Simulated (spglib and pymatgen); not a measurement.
Total pair distribution g(r) of the ideal crystal, all pairs weighted alike, broadened by a Gaussian of σ = 0.08 Å:

(r (Å), g(r)): (2.1, 0.00); (2.2, 0.11); (2.3, 1.34); (2.4, 4.06); (2.5, 3.61); (2.6, 1.21); (2.7, 0.59); (2.8, 1.44); (2.9, 1.38); (3.0, 1.66); (3.1, 1.47); (3.2, 1.08); (3.3, 0.88); (3.4, 0.79); (3.5, 0.32); (3.6, 0.04); (3.7, 0.20); (3.8, 0.73); (3.9, 0.64); (4.0, 0.33); (4.1, 0.15); (4.2, 0.27); (4.3, 1.53); (4.4, 2.59); (4.5, 1.82); (4.6, 0.95); (4.7, 1.05); (4.8, 2.00); (4.9, 2.13); (5.0, 0.90); (5.1, 0.29); (5.2, 0.39); (5.3, 0.59); (5.4, 0.58); (5.5, 1.01); (5.6, 0.77); (5.7, 0.74); (5.8, 1.47); (5.9, 1.55); (6.0, 0.85)

Task: To which candidate does the pair distribution belong?
A) ErGa2Co3, P6/mmm (No. 191), a = b = 8.9275 Å, c = 3.8366 Å, α = β = 90.00°, γ = 120.00°
B) Er8Ga3Co, P6₃mc (No. 186), a = b = 9.8449 Å, c = 6.8358 Å, α = β = 90.00°, γ = 120.00°
C) Tb6GaCo2, Immm (No. 71), a = 9.3014 Å, b = 9.6478 Å, c = 9.8925 Å, α = β = γ = 90.00°
D) Sm6GaCo2, Immm (No. 71), a = 9.4262 Å, b = 9.7879 Å, c = 10.0275 Å, α = β = γ = 90.00°

Result: A, ErGa2Co3, P6/mmm (No. 191), a = b = 8.9275 Å, c = 3.8366 Å, α = β = 90.00°, γ = 120.00°

Other candidates: Sm6GaCo2, DFT-relaxed, Materials Project mp-1005689; Er8Ga3Co, DFT-relaxed, Materials Project mp-862995; Tb6GaCo2, DFT-relaxed, Materials Project mp-1188624.

Coordinates from mp-1189735 of the Materials Project (computed, not measured). Worked out with spglib and pymatgen to 0.01 Å.
